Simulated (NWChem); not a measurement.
# CH5InS2; SMILES [CH3][In]([SH])[SH]

```xyz
9

In     0.2743     0.0096    -0.0010
C      2.4250     0.0268     0.0019
H      2.8038    -0.5951    -0.8214
H      2.7918    -0.3810     0.9548
H      2.7891     1.0561    -0.1176
S     -1.0917    -1.9816     0.0008
H     -0.0327    -2.8217    -0.0033
S     -1.0410     2.0281     0.0005
H     -2.2208     1.3692     0.0056
```
Atoms are numbered in this order, from 1.

Computed with NWChem. Structure relaxed at the PBE0/def2-SVP level. No frequency run checked for a minimum. def2 effective core potentials on In; no spin-orbit coupling. Level SCAN/def2-SVP: energy and gradient on several grids; changes count from the extra-fine grid, which is no exact limit either.

| grid | size of the energy change (μHa) | largest change of a gradient component (μHa/bohr) | time, medium = 1 (rough) |
|---|---|---|---|
| xcoarse | 60000 | 8000 | about 1 |
| coarse | 9000 | 900 | about 1 |
| medium | 700 | 500 | about 1 |
| fine | 200 | 500 | about 1 |
| xfine | < 10 | < 30 | 2 |
